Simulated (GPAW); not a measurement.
# Ni3 Cu3 Ni3 001: which magnetic order is lowest, part 2 of 2

Does Ni3 Cu3 Ni3 001 prefer parallel or opposed moments, or none?

GPAW 26.7.0; PBE; plane waves with GPAW's PAW setups, scalar-relativistic.

So far. Step 2 (Order 1, typed as ferro ++++++): After 47 cycles the largest moment stands at 0.787 μB.

### 3. Run 2 (antiferro +++---)

Reversing part of the moments tests the sign of the couplings between them.

File order2.py:

```python
import json
import numpy as np
from ase import Atoms
from ase.parallel import paropen, parprint
from gpaw import GPAW

atoms = Atoms(['Ni', 'Ni', 'Ni', 'Cu', 'Cu', 'Cu', 'Ni', 'Ni', 'Ni'],
    cell=[[2.556191, 0.0, 0.0],
         [0.0, 2.556191, 0.0],
         [0.0, 0.0, 25.758563]],
    scaled_positions=[[0.0, 0.0, 0.232932],
         [0.5, 0.5, 0.297694],
         [0.0, 0.0, 0.362456],
         [0.5, 0.5, 0.429891],
         [0.0, 0.0, 0.5],
         [0.5, 0.5, 0.570109],
         [0.0, 0.0, 0.637544],
         [0.5, 0.5, 0.702306],
         [0.0, 0.0, 0.767068]],
    pbc=True,
    magmoms=[0.8, 0.8, 0.8, 0.0, 0.0, 0.0, -0.8, -0.8, -0.8])
atoms.calc = GPAW(mode={'name': 'pw', 'ecut': 450},
    xc='PBE',
    kpts={'size': (20, 20, 1), 'gamma': True},
    occupations={'name': 'fermi-dirac', 'width': 0.05},
    convergence={'density': 1e-05, 'energy': 1e-05},
    maxiter=200,
    mixer={'name': 'pulay', 'beta': 0.03, 'nmaxold': 8, 'weight': 100},
    symmetry={'tolerance': 1e-4},
    txt='order2.txt')
e = atoms.get_potential_energy(force_consistent=True)
res = {'free_energy': e, 'energy_sigma0': atoms.get_potential_energy(), 'fermi_energy': atoms.calc.get_fermi_level()}
res['moments'] = atoms.get_magnetic_moments().tolist()
res['total'] = atoms.get_magnetic_moment()
parprint('site moments (muB):', np.round(res['moments'], 3))
parprint(f"total moment: {res['total']:.3f} muB")
parprint(f'free energy: {e:.6f} eV')
atoms.calc.write('order2.gpw')
with paropen('results.json', 'w') as f:
    json.dump(res, f)
```

Launch:

```console
$ OMP_NUM_THREADS=1 mpirun -n 4 gpaw python order2.py > order2.log
```

Numbers of over 12 decimals in the logs are rounded to 6 here.

Output:

```text
site moments (muB): [ 0.787  0.674  0.498 -0.004  0.     0.004 -0.498 -0.674 -0.787]
total moment: -0.000 muB
free energy: -52.605364 eV

--- order2.txt ---
Input parameters:
  mode=PW(ecut=450),
  convergence={'density': 1e-05, 'energy': 1e-05},
  kpts=MonkhorstPack(size=(20, 20, 1), gamma=True),
  maxiter=200,
  mixer=Pulay(name='pulay', nmaxold=8, beta=0.03, weight=100, sigma=0.015, g_ss=None),
  occupations=Occupations(name='fermi-dirac', width=0.05),
  symmetry=Symmetry(tolerance=0.0001),
  xc=XC(name='PBE')

Diagonalizing LCAO Hamiltonian
Converting LCAO to pw mode
   .-----.
  /|     |
 * |     |
 | |     |
 | |     |
 | |     |
 | |     |
 | |     |
 | |     |
 Ni|     |
 | |     |
 | | Ni  |
 | |     |
 | |     |
 Ni|     |
 | | Cu  |
 | |     |
 | |     |
 Cu|     |
 | | Cu  |
 | |     |
 | |     |
 Ni|     |
 | | Ni  |
 | |     |
 | |     |
 | |     |
 Ni|     |
 | |     |
 | |     |
 | |     |
 | |     |
 | .-----.
 |/     /
 *-----*

Atoms  # Å, Bohr magnetons
|   | symbol |        x |        y |         z |    initial magnetic moments |
|---|--------|----------|----------|-----------|-----------------------------|
| 0 |     Ni | 0.000000 | 0.000000 |  5.999994 | ( 0.0000,  0.0000,  0.8000) |
| 1 |     Ni | 1.278096 | 1.278096 |  7.668170 | ( 0.0000,  0.0000,  0.8000) |
| 2 |     Ni | 0.000000 | 0.000000 |  9.336346 | ( 0.0000,  0.0000,  0.8000) |
| 3 |     Cu | 1.278096 | 1.278096 | 11.073374 | ( 0.0000,  0.0000,  0.0000) |
| 4 |     Cu | 0.000000 | 0.000000 | 12.879281 | ( 0.0000,  0.0000,  0.0000) |
| 5 |     Cu | 1.278096 | 1.278096 | 14.685189 | ( 0.0000,  0.0000,  0.0000) |
| 6 |     Ni | 0.000000 | 0.000000 | 16.422217 | ( 0.0000,  0.0000, -0.8000) |
| 7 |     Ni | 1.278096 | 1.278096 | 18.090393 | ( 0.0000,  0.0000, -0.8000) |
| 8 |     Ni | 0.000000 | 0.000000 | 19.758569 | ( 0.0000,  0.0000, -0.8000) |

Unit cell  # Å
| periodic |        x |        y |         z |   lengths |    angles |
|----------|----------|----------|-----------|-----------|-----------|
|      yes | 2.556191 | 0.000000 |  0.000000 |  2.556191 | 90.000000 |
|      yes | 0.000000 | 2.556191 |  0.000000 |  2.556191 | 90.000000 |
|      yes | 0.000000 | 0.000000 | 25.758563 | 25.758563 | 90.000000 |

Number of symmetries: 8

BZ-sampling:
  Number of BZ points: 400
  Number of IBZ points: 66

  Monkhorst-Pack size: [20, 20, 1]
  Monkhorst-Pack shift: [0.025, 0.025, 0.0]

Plane wave coefficients: 3696
Cutoff: 450.000000 eV

Spin-components: 2 (collinear spins)
Bands:           82
Projectors:      54
Spin-degeneracy: 1
Datatype:        complex128

Parallelization:
  kpt:    4
  domain: 1
  band:   1

Density:
  Valence electrons: 129.0
  Components: 2
  Grid points: [ 14  14 128]
  Charge: 0.0  # |e|

Potential:
  Grid points: [ 14  14 128]

[... setups left out ...]
Reference energy: -383272.346207  # eV

eigensolver:
  PPCG
  Converge bands: occupied
  niter=2

density mixing:
  Pulay-Mixer
  Linear mixing parameters: 0.03
  Old densities: 8
  Fourier metric: weight=100, sigma=0.015

occupation numbers:
  Fermi-Dirac:
    width: 0.0500  # eV

poisson solver:
  ecut: 3600.000000  # eV

xc functional:
  name: PBE with 2 nearest neighbor stencil

convergence criteria:
- Maximum integral of absolute [dens]ity change: 1e-05 electrons / valence electron
- Maximum [total energy] change in last 3 cyles: 1e-05 eV / valence electron
- Maximum integral of absolute [eigenst]ate change: 4e-08 eV^2 / valence electron
maximum number of iterations: 200

SCF iterations
|iter     |      energy | eigst |  dens |  magmom |
|---------|-------------|-------|-------|---------|
|iter:   1|       0s |  -79.965592 | +0.60 |       |  +0.0000|
|iter:   2|      17s |  -96.045568 | +0.42 | -0.71 |  -0.0000|
|iter:   3|      33s |  -56.530266 | -0.50 | -0.72 |  -0.0000|
|iter:   4|      50s |  -54.249552 | -1.43 | -1.08 |  -0.0000|
|iter:   5|      68s |  -53.419646 | -1.89 | -1.26 |  +0.0000|
|iter:   6|      85s |  -52.880670 | -1.14 | -1.39 |  -0.0000|
|iter:   7|     102s |  -52.479615 | -1.98 | -1.41 |  +0.0000|
|iter:   8|     119s |  -52.375999 | -2.59 | -1.64 |  -0.0001|
|iter:   9|     136s |  -52.408618 | -2.86 | -1.78 |  +0.0010|
|iter:  10|     153s |  -52.447760 | -3.01 | -1.80 |  -0.0000|
[... 34 iterations left out ...]
|iter:  45|     728s |  -52.565634c| -7.53c| -4.30 |  +0.0000|
|iter:  46|     745s |  -52.565636c| -7.63c| -4.34 |  +0.0000|
|iter:  47|     762s |  -52.565632c| -7.40 | -4.48 |  +0.0000|
|iter:  48|     770s |  -52.565631c| -8.09c| -4.76 |  -0.0000|
|iter:  49|     778s |  -52.565632c| -8.28c| -4.78 |  +0.0000|
|iter:  50|     785s |  -52.565633c| -8.24c| -4.78 |  +0.0000|
|iter:  51|     793s |  -52.565633c| -8.65c| -4.79 |  +0.0000|
|iter:  52|     801s |  -52.565631c| -8.19c| -4.80 |  -0.0000|
|iter:  53|     809s |  -52.565629c| -8.17c| -4.91 |  -0.0000|
|iter:  54|     817s |  -52.565629c| -8.38c| -5.07c|  -0.0000|

Converged in 54 steps
Energy contributions relative to reference atoms: (reference = -383272.346207)

Energy contributions:
  Kinetic:          -2.393262
  Coulomb:           4.494667
  Zero:              1.083655
  External:          0.000000
  Xc:              -55.710953
  Entropy:          -0.079471
  Spinorbit:         0.000000
  ----------------------------
  Free energy:     -52.605364
  Extrapolated:    -52.565629

dipole moment: (-26.360124, -26.360124, 0.000025)  # |e|*Ang

Total magnetic moment: (0.000000, 0.000000, -0.000000)

Local magnetic moments
|        x |        y |         z |
|----------|----------|-----------|
| 0.000000 | 0.000000 |  0.786713 |  # Ni   0
| 0.000000 | 0.000000 |  0.674157 |  # Ni   1
| 0.000000 | 0.000000 |  0.498325 |  # Ni   2
| 0.000000 | 0.000000 | -0.003687 |  # Cu   3
| 0.000000 | 0.000000 |  0.000000 |  # Cu   4
| 0.000000 | 0.000000 |  0.003687 |  # Cu   5
| 0.000000 | 0.000000 | -0.498325 |  # Ni   6
| 0.000000 | 0.000000 | -0.674157 |  # Ni   7
| 0.000000 | 0.000000 | -0.786714 |  # Ni   8

Fermi level: 3.073
Eigenvalues  # (at kpt = [-0.000, -0.000, 0.000])
| band index |      eig [eV] | occ [0-1] |      eig [eV] | occ [0-1] |
|------------|---------------|-----------|---------------|-----------|
|          0 |       -61.052 |     1.000 |       -61.052 |     1.000 |
|        ... |               |           |               |           |
|         59 |         2.414 |     1.000 |         2.414 |     1.000 |
|         60 |         2.502 |     1.000 |         2.502 |     1.000 |
|         61 |         2.502 |     1.000 |         2.502 |     1.000 |
|         62 |         2.526 |     1.000 |         2.526 |     1.000 |
|         63 |         2.536 |     1.000 |         2.536 |     1.000 |
|         64 |         2.570 |     1.000 |         2.570 |     1.000 |
|         65 |         2.570 |     1.000 |         2.570 |     1.000 |
|         66 |         2.905 |     0.967 |         2.905 |     0.967 |
|         67 |         3.252 |     0.027 |         3.252 |     0.027 |
|         68 |         3.344 |     0.004 |         3.344 |     0.004 |
|         69 |         3.344 |     0.004 |         3.344 |     0.004 |
|         70 |         3.403 |     0.001 |         3.403 |     0.001 |
|         71 |         4.785 |     0.000 |         4.785 |     0.000 |
|         72 |         5.420 |     0.000 |         5.420 |     0.000 |
|         73 |         7.722 |     0.000 |         7.722 |     0.000 |
|         74 |         8.552 |     0.000 |         8.552 |     0.000 |
|        ... |               |           |               |           |
|         81 |        16.566 |     0.000 |        16.566 |     0.000 |

No gap
No difference between direct/indirect transitions
```

It took 14 min on 4 MPI ranks of Arm Neoverse V1, shared host; peak memory 1.6 GiB.

Spin moment in the augmentation sphere by atom:

```tsv
atom	spin moment in the augmentation sphere (μB)
Ni1	0.787
Ni2	0.674
Ni3	0.498
Cu4	-0.004
Cu5	0.000
Cu6	0.004
Ni7	-0.498
Ni8	-0.674
Ni9	-0.787
```

Read from the output:

| Item | Value |
| --- | --- |
| magnetization | 0 μB |
| final state | antiferromagnetic |

It lies level with the first start, and its largest moment is 0.787 μB against 0.787 μB.

### 4. The states side by side

These are free energies at a smearing of 0.05 eV, so its entropy term is in the differences. They are divided by the number of seeded atoms, so that cells of unlike size compare.

Orders:

```tsv
start	final state	typed order kept	energy over the lowest (meV a seeded atom)	largest site moment (μB)	net moment (μB a primitive cell)	mesh matched	CPU time (s)
ferro ++++++	ferromagnetic	yes	0.02878	0.7871	3.653	yes	3086
antiferro +++---	antiferromagnetic	yes	0	0.7867	0	yes	3384
```

### 5. Outcome

```json
{
  "lowest state found": "antiferromagnetic (typed antiferro +++---)",
  "largest site moment": "0.787 μB",
  "next state": "ferromagnetic, 0.0288 meV a seeded atom higher"
}
```

**Reading.** The lowest state found is antiferromagnetic, reached from the start antiferro +++---, with moments up to 0.787 μB. The two lowest states lie so close that the mesh, the functional or spin–orbit coupling could swap them. Only 2 starts are shown; other collinear patterns, canted and longer-period orders are not.

[Logs and program files are shortened in this print: banners, set-up blocks, solver, clock and traceback lines can be left out without a mark of their own.]

[Logs are printed without paths, hosts, clocks, repeated set-up lines and the standing remarks that a program may print on its own settings, such as how far it seeks lower states.]

[Hosts, paths, dates, database ids (printed as entryN), source tags and the programs' standing remarks are cut or masked in the printed files.]

[Where a cell is said to come from a database of computed structures, the database is the Materials Project.]
